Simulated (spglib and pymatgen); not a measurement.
## KNa2(NiO2)2: a form to analyse

An unreduced description of a crystal follows.

```
KNa2(NiO2)2
1.0
    5.82120    11.16729     0.00000
    0.00000    11.16729     0.00000
    2.08485    11.16729     8.27584
K Na Ni O
4 8 8 16
Direct
  0.99537   0.28348   0.87569
  0.49537   0.55968   0.37569
  0.56637   0.39528   0.96909
  0.06637   0.11908   0.46909
  0.01437   0.93398   0.79699
  0.54737   0.74478   0.04779
  0.04737   0.65018   0.54779
  0.49917   0.30938   0.31359
  0.06257   0.36938   0.53119
  0.99917   0.65038   0.81359
  0.51437   0.02858   0.29699
  0.56257   0.02838   0.03119
  0.02267   0.87618   0.22609
  0.53907   0.80258   0.61869
  0.02747   0.16638   0.18189
  0.03427   0.67858   0.16289
  0.03907   0.46718   0.11869
  0.52267   0.21158   0.72609
  0.53427   0.51238   0.66289
  0.52747   0.00018   0.68189
  0.81877   0.00268   0.17329
  0.31877   0.59848   0.67329
  0.74297   0.67608   0.67149
  0.72167   0.13308   0.74389
  0.81067   0.25508   0.19149
  0.22167   0.52108   0.24389
  0.21467   0.78688   0.26189
  0.84007   0.54568   0.10089
  0.71467   0.84528   0.76189
  0.34707   0.89188   0.58289
  0.25107   0.35288   0.15329
  0.75107   0.42368   0.65329
  0.31067   0.32588   0.69149
  0.34007   0.15768   0.60089
  0.24297   0.08028   0.17149
  0.84707   0.83348   0.08289
```

Problem. Determine the space group and list the independent atoms.

Solution. Monoclinic, point group 2/m, Pearson symbol mP36; the primitive cell holds 36 atoms. Sites, in one of the equivalent choices of origin:

Space group P2₁/c (No. 14); a = 5.8212 Å, b = 11.1673 Å, c = 9.0802 Å, α = γ = 90.00°, β = 114.30°

```tsv
atom	site	symmetry	x	y	z
K	4e	1	0.1678	0.3881	0.4533
Na	4e	1	0.1095	0.0795	0.3912
Na	4e	1	0.1081	0.7973	0.3746
Ni	4e	1	0.5455	0.0823	0.3037
Ni	4e	1	0.5061	0.3331	0.2595
O	4e	1	0.2267	0.7208	0.1605
O	4e	1	0.7112	0.4521	0.2491
O	4e	1	0.2989	0.2146	0.2691
O	4e	1	0.2377	0.4440	0.1785
```

Coordinates from mp-1204380 of the Materials Project (computed, not measured). (spglib and pymatgen; tolerance 0.01 Å.)
